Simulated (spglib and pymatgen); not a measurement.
**Ca(SiPd)$_{2}$: one structure**

An unreduced description of a crystal follows.

```
CELL_PARAMETERS angstrom
      2.09926    -2.09926     4.93849
      4.19851     0.00000     0.00000
      0.00000     4.19851     0.00000
ATOMIC_POSITIONS crystal
  Ca 0.42861 0.08755 0.65374
  Pd 0.92861 0.83755 0.40374
  Pd 0.92861 0.33755 0.90374
  Si 0.67101 0.46635 0.27494
  Si 0.18621 0.70875 0.03254
```

Find the space group, the conventional cell and the occupied Wyckoff positions.

Tetragonal, point group 4/mmm, Pearson symbol tI10; the primitive cell holds 5 atoms. Sites, in one of the equivalent choices of origin:

Space group I4/mmm (No. 139); a = 4.1985 Å, b = 4.1985 Å, c = 9.8770 Å, α = 90.00°, β = 90.00°, γ = 90.00°

```tsv
atom	site	symmetry	x	y	z
Ca	2a	4/mmm	0.0000	0.0000	0.0000
Si	4e	4mm	0.0000	0.0000	0.3788
Pd	4d	-4m2	0.0000	0.5000	0.2500
```

Structure: Materials Project mp-567769, relaxed with DFT. Worked out with spglib and pymatgen to 0.01 Å.
